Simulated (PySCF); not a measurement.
Gas-phase reaction: 5 CH2NH + 2 SiN → 2 H3SiNH2 + 5 HCN

Computed with PySCF (xtb for GFN2) and rigid-rotor harmonic-oscillator thermochemistry at 1 bar. † marks an energy on the PBE0/def2-TZVP geometry and frequencies; other levels use their own. Open shells (unrestricted): SiN (multiplicity 2); the rest are closed-shell singlets. GFN2 has no spin-polarisation term. CH2NH, H3SiNH2: computed as isolated molecules; such fragments, hydroxides, amides, oligomers or adducts are transient or little studied in the gas. The harmonic model lacks anharmonicity and excited electronic states, which grow with temperature; levels with a mode under 35 cm⁻¹ are left out. Internal rotation in H3SiNH2 is treated as a harmonic vibration of one conformer, which makes the entropy rough.

ΔH° and ΔS° at 298 K: BLYP/def2-TZVP† -757 kJ, -34 J/K; GFN2-xTB -567 kJ, -37 J/K; M06-2X/def2-TZVP† -864 kJ, -34 J/K; PBE/def2-TZVP† -729 kJ, -34 J/K; PBE0/def2-QZVP† -775 kJ, -34 J/K; PBE0/def2-SVP† -763 kJ, -34 J/K.

### Question
With the heat capacities included, give log10 K (1 bar) at 600, 1200, 1800, 2000, 2500 K from BLYP/def2-TZVP†, GFN2-xTB, M06-2X/def2-TZVP†, PBE/def2-TZVP†, PBE0/def2-QZVP†, PBE0/def2-SVP†.

### Answer
```
T (K)  BLYP/def2-TZVP†  GFN2-xTB  M06-2X/def2-TZVP†  PBE/def2-TZVP†  PBE0/def2-QZVP†  PBE0/def2-SVP†
-----  ---------------  --------  -----------------  --------------  ---------------  --------------
600               64.7      48.1               74.1            62.4             66.3            65.3
1200              33.1      24.7               37.8            31.9             33.9            33.4
1800              22.9      17.2               26.0            22.1             23.4            23.1
2000              20.8      15.7               23.6            20.1             21.3            21.0
2500              17.2      13.1               19.5            16.7             17.6            17.4
```
